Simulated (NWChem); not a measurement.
System: C$_{2}$H$_{3}$AgO; SMILES [CH3][Ag]<-[C-]#[O+]

Program: NWChem. Structure relaxed at the PBE0/def2-SVP level. def2 effective core potentials on Ag; no spin-orbit coupling. Level M06-L/def2-SVP: energy and gradient on several grids; changes count from the extra-fine grid, which is no exact limit either.

```
grid     size of the energy change (μHa)  largest change of a gradient component (μHa/bohr)
-------  -------------------------------  -------------------------------------------------
xcoarse                            20000                                              20000
coarse                               100                                               2000
medium                              < 10                                                600
fine                                  10                                                 40
xfine                               < 10                                               < 30
```
